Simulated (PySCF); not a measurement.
Method: PBE-D3(BJ)/def2-TZVP // r2SCAN-D4/def2-TZVP (PySCF). All species are isolated molecules in the gas phase. One relaxed conformer stands for a flexible species; it need not be the lowest. Excitations are Tamm–Dancoff values on a coarser integration grid. The basis has no diffuse functions, so Rydberg states are missing or too high.

Reference species (SMILES): `[H]/B=C\[SiH3]` (neutral, multiplicity 1).

| Item | Result |
|---|---|
| S1 excitation (TDA) | 3.81 eV |
| LUMO | -2.26 eV |

Changed species: `BC=[SiH2]`.

### Question
Give the shifts of the S1 excitation (TDA) and LUMO.

### Answer
the S1 excitation (TDA) goes up by 0.13 eV, to 3.94 eV; the LUMO decreases by 0.94 eV, to -3.20 eV.
